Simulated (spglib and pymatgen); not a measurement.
## Sr₂CuO₄: one structure

Space group I4/mmm (No. 139); a = 3.851 Å, b = 3.851 Å, c = 12.278 Å, α = 90.00°, β = 90.00°, γ = 90.00°

| atom | site | symmetry | x | y | z |
|---|---|---|---|---|---|
| Sr | 4e | 4mm | 0.0000 | 0.0000 | 0.3590 |
| Cu | 2a | 4/mmm | 0.0000 | 0.0000 | 0.0000 |
| O | 4c | mmm. | 0.0000 | 0.5000 | 0.0000 |
| O | 4e | 4mm | 0.0000 | 0.0000 | 0.1560 |

Q: List the strongest reflections for Cu Kα radiation (λ = 1.54184 Å).

A: Simulated powder pattern, Cu Kα, λ = 1.54184 Å (kinematic, ideal powder, no thermal factors, no anomalous dispersion; the 30 strongest lines at most, above 1 %, up to 2θ = 90°):

```
2θ (°)  d (Å)  I/Imax (%)       hkl
------  -----  ----------  --------
14.43   6.139          15     (002)
24.22   3.675         2.6     (101)
29.09   3.069         5.9     (004)
31.91   2.805         100     (103)
32.89   2.723          76     (110)
43.72   2.071          17     (105)
44.26   2.046          14     (006)
44.47   2.037          23     (114)
47.20   1.926          42     (200)
49.62   1.837         2.0     (202)
56.23   1.636          14     (116)
56.41   1.631         3.9     (204)
57.76   1.596         3.5     (107)
58.11   1.588          37     (213)
60.31   1.535         5.0     (008)
66.28   1.410         9.2     (215)
66.70   1.402          14     (206)
68.97   1.362          12     (220)
70.42   1.337         7.1     (118)
73.67   1.286         1.0     (109)
76.54   1.245         1.7     (224)
77.70   1.229         3.4     (217)
78.01   1.225         7.9     (303)
78.54   1.218          11     (310)
79.93   1.200         8.3     (208)
85.32   1.138         2.2     (305)
85.70   1.134         6.9     (226)
85.84   1.132         6.1     (314)
87.06   1.119         2.6  (1 1 10)
```

Structure: Materials Project mp-754322, relaxed with DFT. Worked out with spglib and pymatgen to 0.01 Å.
